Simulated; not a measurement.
# LuAl6 (built on the sites of a database entry of LaB6): from the cell to its phonons, part 2 of 2

Task: relax LuAl6 (built on the sites of a database entry of LaB6), then find its harmonic phonons.

DFT PBEsol, scalar-relativistic, plane waves, PAW.

So far. Step 4 (Tight relaxation): The largest force component left is 0.065 meV/Å and the pressure is 0.000 GPa, within the tolerances set. The cell now holds 32.32 Å³/atom. Step 5 (Zone-centre response): Before it was imposed, the acoustic sum rule was missed by 8.3e-5 eV/Å². Small misses are needed for a sound result but don't prove that mesh and cutoff are converged. The lowest optical mode is imaginary, 84.4i cm⁻¹, so the energy falls along it. The relaxed cell has a = 6.093 Å (conventional setting).

The structure was built from a prototype and need not be the compound's stable phase.

## 6. Phonons on a q mesh

Stability and thermal properties need the whole zone. Linear response on a 2×2×2 q mesh gives force constants as far as a supercell of that size would.

The input, input.yaml:

```yaml
crystal:
  lattice:
    - [6.0931991506, 0.0, 0.0]
    - [0.0, 6.0931991506, 0.0]
    - [0.0, 0.0, 6.0931991506]
  atoms:
    - { symbol: Lu, position: [0.0, 0.0, 0.0] }
    - { symbol: Al, position: [0.1977913975, 0.5, 0.5] }
    - { symbol: Al, position: [0.5, 0.1977913975, 0.5] }
    - { symbol: Al, position: [0.8022086025, 0.5, 0.5] }
    - { symbol: Al, position: [0.5, 0.8022086025, 0.5] }
    - { symbol: Al, position: [0.5, 0.5, 0.1977913975] }
    - { symbol: Al, position: [0.5, 0.5, 0.8022086025] }
kpoints:
  mp_grid: { grid: [6, 6, 6] }
hamiltonian:
  xc: pbesol
scf:
  occupations: { method: methfessel_paxton, width: 0.2 }
output:
  eigenvalues: true
phonons:
  method: dfpt
  qmesh: [2, 2, 2]
  temperatures: { t_max: 1000, t_step: 50 }
  qpath:
    path:
      - [[0.0, 0.0, 0.0], [0.0, 0.5, 0.0], [0.5, 0.5, 0.0], [0.0, 0.0, 0.0], [0.5, 0.5, 0.5], [0.0, 0.5, 0.0]]
      - [[0.5, 0.5, 0.5], [0.5, 0.5, 0.0]]
    npoints: 10
```

Command:

```sh
dft run input.yaml --threads 8 --pin off --max-ram 14336MiB --backend cpu --events-out ev --progress --plain --runs-dir out
```

Numbers of over 12 decimals in the logs are rounded to 6 here.

Output:

```text
[...]
Crystal: 7 atoms, lattice volume = 226.223 Å³
Basis set: ecut = 420 eV, 4385 PW (Γ), exchange–correlation on 90×90×90 points (8 copies of the dense FFT grid, shifted against one another)
Bands: 29, of which v1, the nominal top of the filled ones, is band 22 counted from 1 (21 counted from 0)
Symmetry: 48 space group operations
k-points: 20 of 216
[...]
SCF iter   1: F=—  HF=-17752.760975 eV  |F-HF|=—  |Δ(HF+E_count)|=         —  Δρ=3.04e-3  dr2=3.59e-2  ethr=1.77e-3  ⟨swp⟩=7.2  Hψ=2752  notcnv=0
[...]
SCF iter  12: F=-17752.751821 eV  HF=-17752.751821 eV  |F-HF|=7.28e-12  |Δ(HF+E_count)|=  7.28e-12  S|Δr|=    0.00e0  Δρ=1.40e-8  dr2=7.17e-13  ethr=1.00e-12  ⟨swp⟩=9.3  Hψ=2723  notcnv=0
SCF 1 converged in 12 iterations: F = -17752.751821 eV  dr2 = 7.17e-13
[...]
phonons: the bands overlap, so this run is a metal and interpolates without the dipole-dipole term. If the crystal is really an insulator or semiconductor, its LO-TO splitting is missing
NSCF: frozen V_eff on 20 k-points
WARN: eigensolver did not converge (k=1): 1 band(s) unlocked after 20 sweeps at ethr=1.20e-12 eV (storage-precision floor; scheduled 1.00e-12 eV) (lowest unlocked band 28, counted from 0; max residual 4.21e-5 eV among the unlocked bands, 4.21e-5 eV over every band; other slots of this pass that fall short are told together in one closing line; warning suppressed until the next SCF loop or pass starts)
WARN: eigensolver did not converge in 5 slots of this pass, the one above among them; of largest residual over every band (k=6): 1 band(s) unlocked (lowest unlocked band 28, counted from 0; max residual 2.25e-3 eV among the unlocked bands, 2.25e-3 eV over every band); of lowest unlocked band (k=1): band 28
[...]
DFPT response loops at q = (0, 0, 0) (fractional): preconditioner auto → Kerker (q_TF=auto, 2.069 Å⁻¹) (partly filled bands, converged f_vac=0.000); β = 1.00, the filter's whole step (`scf.mixing.beta` (0.50) is not read by the response loops under this deck's `scf.mixing.preconditioner`; to damp them name `kerker` or `kerker_dos`, under which they read `scf.mixing.beta`, and type it under 1.00, their step now; both keys bind the ground state too); Broyden in place of MSR1
[...]
SCF converged after 12 iterations
[...]
Free energy (F): -17752.751821 eV
[...]
Internal energy: -17752.750521 eV  (E = F + TS)
E sigma→0 (E₀):  -17752.751496 eV
Entropy (-TS):   -0.001301 eV (-0.186 meV/atom)
Fermi energy:    3.486044 eV
[...]
--- Band table (eV; the first three rows and the last of 20) ---
  k-point 0: bands = [... 18 lower, 3.2127, 3.5610, 3.5610, 3.5610, 4.4749, 4.4749, 5.0991, 5.0991, ... 3 higher]
  k-point 1: bands = [... 18 lower, 2.9207, 3.2454, 3.2454, 3.6282, 4.1014, 4.5337, 4.6992, 4.6992, ... 3 higher]
  k-point 2: bands = [... 18 lower, 2.4755, 2.7881, 2.7881, 3.6677, 3.8095, 4.4186, 4.4186, 4.6810, ... 3 higher]
  k-point 19: bands = [... 18 lower, 2.1855, 3.3969, 3.3969, 3.3969, 4.7445, 4.7445, 4.7445, 4.8355, ... 3 higher]
--- Phonons (Γ-DFPT): 3 representative perturbations + reference (Σ response iterations 9) ---
  ASR residual: 2.952e-5 → 0.000e0 eV/Å²; symmetrization residual: 1.605e-6 eV/Å²
  ASR residual per site (eV/Å²): 2.95e-5 1.51e-6 1.51e-6 1.51e-6 1.51e-6 1.51e-6 1.51e-6
[...]
--- Phonons (arbitrary-q DFPT): 4 irreducible q on the 2×2×2 mesh ---
  q = [0.0000, 0.0000, 0.0000] (star 1, of the zone-centre solve; hermiticity 2.08e-7, symmetrization 5.14e-12): -84.42 -84.42 -84.42 -63.17 -63.17 -63.17 -0.00 0.00 0.00 169.62 169.62 169.62 246.31 246.31 246.31 326.43 326.43 326.43 449.11 449.11 563.16
  q = [0.0000, 0.0000, -0.5000] (star 3, 7 solved perturbations in 400 linear systems a pass and spin channel, the states on 80 of 216 k-point pairs; hermiticity 9.00e-7, symmetrization 5.67e-12): -88.73 -88.73 -84.37 -55.88 -55.88 -42.88 -42.88 -36.82 148.69 156.84 156.84 176.58 248.97 261.70 262.81 262.81 323.57 323.57 454.23 503.13 541.39
[...]
sum rule: each row above includes the acoustic sum rule's correction from the zone centre's row sums; it moved no ω² by more than (0.21 cm⁻¹)²
  mesh force constants: q→R imaginary residual 6.35e-19; ASR residual 2.952e-5 → 0.000e0 eV/Å²; symmetrization residual 1.954e-14 eV/Å²
  interpolated dispersion: 62 rows × 21 modes
  density of states and harmonic sums: on the 10×10×10 q-mesh, interpolated from the force constants of a 2×2×2 supercell (no non-analytic term)
  largest difference from the sums on the solved wave vectors: F 1.87e-1 eV, S 2.50e-4 and C_V 6.61e-5 eV/K
  zero-point energy: 0.240747 eV/cell   skipped modes (ω ≤ 0): 383, of them read as no rigid motion or as one in doubt: 380 (6.771e0 modes/cell left out, lowest -95.32 cm⁻¹)   left out of the sums: 3.23e-1 of the cell's modes: C_V's classical limit lies that fraction below 3 k_B per atom; for a crystal, a wire or a layer, F and S can be off by more, and a phonons.interpolated_qmesh denser along its periods is the remedy for the sampling
```

It took 1.7 min on 8 threads of Arm Neoverse V2, shared host; peak memory 1.8 GiB.

Numbers from this step:

- sum-rule residual before enforcement: 2.95e-5 eV/Å²
- lowest frequency on the path: -95.32 cm⁻¹
- highest frequency on the path or at a solved wavevector: 563.2 cm⁻¹
- lowest mode on the q mesh (acoustic modes at Γ apart): -95.32 cm⁻¹

Frequencies (cm⁻¹) solved at each irreducible wavevector; negative means imaginary. Frequencies by wavevector, by row:

```tsv
q in reciprocal lattice units	star	mode 1	mode 2	mode 3	mode 4	mode 19	mode 20	mode 21
0 0 0	1	-84.4	-84.4	-84.4	-63.2	449.1	449.1	563.2
0 0 -0.5	3	-88.7	-88.7	-84.4	-55.9	454.2	503.1	541.4
0 -0.5 -0.5	3	-95.3	-88.4	-88.4	-63.4	500.9	500.9	513.7
-0.5 -0.5 -0.5	1	-93.5	-93.5	-93.5	-44	497	497	497
```

Interpolated from a 2×2×2 q mesh. Phonon branches along the path, in cm⁻¹:

```tsv
point	branch 1	branch 2	branch 3	branch 4	branch 18	branch 19	branch 20	branch 21
Γ	-84	-84	-84	-63	326	449	449	563
halfway	-86	-86	-84	-61	325	452	475	555
X	-89	-89	-84	-56	324	454	503	541
halfway	-92	-89	-86	-60	324	473	502	533
M	-95	-88	-88	-63	324	501	501	514
halfway	-89	-87	-86	-60	325	468	481	548
Γ	-84	-84	-84	-63	326	449	449	563
halfway	-89	-89	-89	-46	345	481	481	539
R	-94	-94	-94	-44	382	497	497	497
halfway	-92	-91	-89	-45	351	481	500	524
X	-89	-89	-84	-56	324	454	503	541
jump to R	-94	-94	-94	-44	382	497	497	497
halfway	-94	-91	-91	-45	361	499	499	506
M	-95	-88	-88	-63	324	501	501	514
```

Tetrahedra on a 10×10×10 mesh, mean over bins of 10 cm-1. Interpolated from a 2×2×2 q mesh. The phonon density of states by wavenumber; read off at these points:

```tsv
wavenumber (cm⁻¹)	phonon density of states (1/cm⁻¹/cell)
-95	0.0954
-85	0.205
-75	0
-45	0.245
-25	0.0138
-5	0.00861
15	0.00752
45	0.0088
65	0.0136
85	0.0131
105	0.0168
135	0.0374
155	0.125
165	0.128
175	0.0231
205	0
225	0.0102
245	0.0307
265	0.156
295	0.0188
315	0.0281
335	0.0306
365	0.00559
385	4.0e-5
405	0
425	0
455	0.0177
475	0.0323
495	0.0714
515	0.0116
545	0.0235
565	0.00123
```

The partial phonon density of states has structure finer than the step of the table below, so its rows give means over 20 cm⁻¹, whole bins alone (the curve runs from -105 to 590 cm⁻¹). Peaks (cm⁻¹: height): Al -87.4: 0.207, 161.7: 0.13, 262.2: 0.149, 323.4: 0.0448, 498.3: 0.0570; Lu -43.7: 0.184.

Phonopy on the run's constants, 9x9x9 mesh, Gaussian sigma 5.0 cm-1. Interpolated from a 2×2×2 q mesh. The partial phonon density of states by wavenumber; means over each step; values in 1/cm⁻¹/cell:

```tsv
wavenumber (cm⁻¹)	Al	Lu
-80	0.0855	3.7e-4
-60	0.0185	0.0326
-40	0.0161	0.105
-20	0.00783	0.00612
0	0.00249	0.00128
20	0.00445	0.00191
40	0.00275	6.7e-4
60	0.0175	5.4e-4
80	0.0135	4.3e-4
100	0.0123	9.3e-5
120	0.0223	1.2e-4
140	0.0510	8.1e-5
160	0.111	5.2e-5
180	0.0206	7.7e-6
200	4.2e-5	0
220	0.00657	0
240	0.0287	0
260	0.124	8.0e-6
280	0.0493	5.1e-6
300	0.0214	0
320	0.0361	0
340	0.0241	0
360	0.00804	0
380	0.00169	0
400	1.1e-5	0
420	0	0
440	0.00167	0
460	0.0218	0
480	0.0366	0
500	0.0419	0
520	0.0164	0
540	0.0236	0
560	0.00787	0
580	9.5e-5	0
```

Symmetry leaves 4 wavevectors to solve. The lowest mode among them, the acoustic zeros apart, lies at q = (0, -0.5, -0.5) and is imaginary, 95.3i cm⁻¹, so the energy falls along it.

## 7. What came out

```yaml
space_group_after_relaxation_within_0p01_a: Pm-3m
volume_per_atom: 32.3 Å³
electronic_character: no gap on this mesh
highest_optical_mode_at_the_zone_centre_no_lo_to_term: 563 cm⁻¹
lowest_optical_zone_centre_mode: -84.4 cm⁻¹
lowest_mode_on_the_q_mesh_acoustic_modes_at_gamma_apart: -95.3 cm⁻¹
highest_frequency_on_the_path_or_at_a_solved_wavevector: 563 cm⁻¹
imaginary_modes_on_the_2x2x2_q_mesh: yes
```

**Reading.** Modes are clearly imaginary (beyond 10i cm⁻¹) at 4 of the 4 irreducible wavevectors, most at q = (0, -0.5, -0.5) (95.3i cm⁻¹), so this structure is not a minimum of the energy. The optical modes at Γ span -84 to 563 cm⁻¹ (negative means imaginary). The highest mode in this list at Γ, 563.2 cm⁻¹, is mostly motion of Al (100 % of the kinetic energy). With no gap, or one that is small against the smearing, the frequencies hang on the k mesh and the smearing, most of all near Kohn anomalies. The phonon runs are without spin polarisation, although the cell has an odd electron count. Spin-orbit coupling is left out, which can matter for the heavy elements here. A phonon run warned that its eigensolver left some bands unconverged in a pass. The starting cell was built on a prototype and not taken from a measurement, so the phase need not exist. These are harmonic frequencies at zero temperature: anharmonic shifts, linewidths and thermal expansion are left out.

[Logs are printed without paths, hosts, clocks, repeated set-up lines and the standing remarks that a program may print on its own settings, such as how far it seeks lower states.]

[Hosts, paths, dates, database ids (printed as entryN), source tags and the programs' standing remarks are cut or masked in the printed files.]
